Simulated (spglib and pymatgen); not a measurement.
**Yb5(Ge5Ir2)2: one structure**

Space group P4/mbm (No. 127); a = b = 13.0284 Å, c = 4.3791 Å, α = β = γ = 90.00°

```csv
atom,site,symmetry,x,y,z
Yb,2a,4/m..,0.0000,0.0000,0.0000
Yb,4h,m.2m,0.3283,0.1717,0.5000
Yb,4h,m.2m,0.1134,0.3866,0.5000
Ge,4g,m.2m,0.4327,0.0673,0.0000
Ge,8i,m..,0.1621,0.1959,0.0000
Ge,8j,m..,0.1545,0.0081,0.5000
Ir,8i,m..,0.2469,0.0189,0.0000
```

### Question
Which lines does a powder of this crystal give with neutron radiation (λ = 1.5401 Å)?

### Answer
Simulated powder pattern, neutron, λ = 1.5401 Å (kinematic, ideal powder, no thermal factors, coherent scattering alone; the 30 strongest lines at most, above 1 %, up to 2θ = 90°):

| 2θ (°) | I/Imax (%) | hkl |
|---|---|---|
| 29.74 | 12 | (311) |
| 32.08 | 39 | (321) |
| 34.27 | 59 | (401) |
| 34.98 | 28 | (411) |
| 35.08 | 30 | (510) |
| 35.67 | 100 | (331) |
| 37.02 | 23 | (421) |
| 41.18 | 67 | (002) |
| 41.54 | 15 | (600) |
| 42.14 | 23 | (610) |
| 43.90 | 21 | (620) |
| 44.39 | 13 | (441) |
| 44.48 | 23 | (540) |
| 48.80 | 21 | (621) |
| 53.93 | 13 | (551)+(711) |
| 55.18 | 28 | (512) |
| 55.40 | 19 | (721) |
| 59.93 | 16 | (602) |
| 60.39 | 26 | (612) |
| 61.76 | 24 | (622) |
| 62.21 | 26 | (542) |
| 67.72 | 40 | (841) |
| 70.63 | 18 | (403) |
| 71.48 | 32 | (333) |
| 71.56 | 19 | (851) |
| 71.98 | 30 | (931) |
| 75.55 | 12 | (662) |
| 76.56 | 13 | (10 1 1) |
| 82.72 | 23 | (11 2 0)+(10 5 0) |
| 89.40 | 22 | (004) |

Structure: Materials Project mp-1199005, relaxed with DFT. By spglib and pymatgen, symprec 0.01 Å.
